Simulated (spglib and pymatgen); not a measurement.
RbHO: one structure

RbHO: monoclinic, a = 4.1205 Å, b = 4.2286 Å, c = 5.7479 Å, α = 90.00°, β = 110.55°, γ = 90.00°.

Task: Compute d for (-2 0 3) and (0 3 -1) and their interplanar angle.

Result: d(-2 0 3) = 1.630 Å, d(0 3 -1) = 1.364 Å, angle between normals 98.9°; both lie in the zone [-9 -2 -6].

Task: Compute d for (2 -1 0) and (233) and their interplanar angle.

Result: d(2 -1 0) = 1.755 Å, d(233) = 0.882 Å, angle between normals 71.7°; both lie in the zone [-3 -6 8].

Task: Give the spacings of the planes (0 -1 1) and (-2 3 3) and the angle between them.

Result: d(0 -1 1) = 3.325 Å, d(-2 3 3) = 1.066 Å, angle between normals 110.3°; both lie in the zone [-3 -1 -1].

Coordinates from mp-626721 of the Materials Project (computed, not measured). Analysis: spglib and pymatgen, 0.01 Å.
